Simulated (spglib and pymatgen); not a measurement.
KGaCl4: a form to analyse

Space group P2₁/c (No. 14); a = 7.2937 Å, b = 10.2955 Å, c = 11.5281 Å, α = γ = 90.00°, β = 125.69°

```tsv
atom	site	symmetry	x	y	z
K	4e	1	0.0237	0.2998	0.2047
Ga	4e	1	0.4303	0.0480	0.1843
Cl	4e	1	0.3803	0.8729	0.0629
Cl	4e	1	0.2884	0.0257	0.3066
Cl	4e	1	0.2053	0.5803	0.1713
Cl	4e	1	0.2604	0.2176	0.0478
```

Task: Treat the ions as point charges K +1, Ga +3, Cl -1: what are the Madelung potentials and the lattice sum per formula unit?

Result: Ewald energy -60.34 eV per KGaCl4 (-5822 kJ/mol). Potentials: K (4e) -8.40 V, Ga (4e) -23.57 V, Cl (4e at 0.380, 0.873, 0.063) 11.34 V, Cl (4e at 0.288, 0.026, 0.307) 10.07 V, Cl (4e at 0.205, 0.580, 0.171) 9.67 V, Cl (4e at 0.260, 0.218, 0.048) 10.49 V (zero of potential: the cell average). This is the point-charge term alone, without repulsion, polarisation or covalency.

Structure: Materials Project mp-30219, relaxed with DFT. (spglib and pymatgen; tolerance 0.01 Å.)
